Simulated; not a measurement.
**A low-energy model for TiSe2 (1H sheet): bands, U and J**

The cell holds 3 atoms: 1 Ti and 2 Se. Its edges and angles: a = 3.493 Å, b = 3.493 Å, c = 30.368 Å, α = 90.0°, β = 90.0°, γ = 120.0°. Vacuum lies along c.

```yaml
method: DFT, PBE, plane waves, PAW (and 1 further level or step)
program: unnamed code
settings_of_one_run: cutoff 420 eV, 9×9×1 k-mesh, smearing width 0.08 eV, default PAW, coordination {"Ti": "prismatic"}, magnetic state non-magnetic by constraint
cost: 3 runs, 13 min in all on 8 threads of Arm Neoverse V1, shared host (the runs of this entry)
notes: The program’s warnings: xc potential rough in thin density. The structure was relaxed with PBE. Limits: no spin-orbit coupling.
ti_d: U 2.01 eV, U′ 1.46 eV, J 0.25 eV, bare V 12.2 eV
ti_d_anion_p: U 8.98 eV, U′ 8.06 eV, J 0.46 eV, bare V 16.6 eV
method: constrained RPA on non-magnetic PBE, 6×6×1 mesh, static; search for lower states off
```

For Ti d, screening cuts the on-site interaction from 12.20 eV to 2.01 eV. U − 2J differs from U′ by +0.04 eV, so the Kanamori relation holds well.

[Paths, hosts, dates, memory and timing lines, banners, echoed tables and standing remarks are left out of the program output.]

[Logs are printed without paths, hosts, clocks, repeated set-up lines and the standing remarks that a program may print on its own settings, such as how far it seeks lower states.]

[Runs of the session that timed out or met a known fault of the program may be left out.]

[Hosts, paths, dates, database ids (printed as entryN), source tags and the programs' standing remarks are cut or masked in the printed files.]
